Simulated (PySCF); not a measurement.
Gas-phase reaction: AlCl + H2 → AlH2Cl

Method: PySCF energies plus ideal-gas RRHO corrections (1 bar). † marks an energy on the PBE0/def2-TZVP geometry and frequencies; other levels use their own. CCSD(T) freezes the core. 6-31G* has spherical d functions here. All species are closed-shell singlets. B3LYP is the form with VWN-RPA correlation. AlH2Cl: computed as isolated molecules; such fragments, hydroxides, amides, oligomers or adducts are transient or little studied in the gas. CCSD(T) isn't extrapolated to the basis-set limit; its ΔH°(298 K) is -70.2 kJ in def2-SVP and -65.6 kJ in def2-TZVPP. The harmonic model lacks anharmonicity and excited electronic states, which grow with temperature; levels with a mode under 35 cm⁻¹ are left out.

| level | ΔE electronic, kJ | ΔH°(298 K), kJ | ΔS°(298 K), J/K | ΔG°(1800 K), kJ |
|---|---|---|---|---|
| B3LYP/6-31G* | -58 | -56 | -105 | 137 |
| BLYP/def2-TZVP† | -49 | -46 | -105 | 146 |
| CCSD(T)/def2-TZVPP† | -68 | -66 | -105 | 127 |
| HF/6-31G* | -81 | -78 | -106 | 118 |
| HF/def2-TZVP† | -82 | -79 | -105 | 113 |
| M06-2X/def2-TZVP† | -55 | -52 | -105 | 140 |
| PBE/def2-TZVP† | -61 | -58 | -105 | 135 |
| PBE0/def2-SVP† | -83 | -81 | -105 | 112 |
| PBE0/def2-TZVP | -73 | -70 | -105 | 122 |
ΔH° is lowest at PBE0/def2-SVP† and highest at BLYP/def2-TZVP†. No reference value is set beside these.
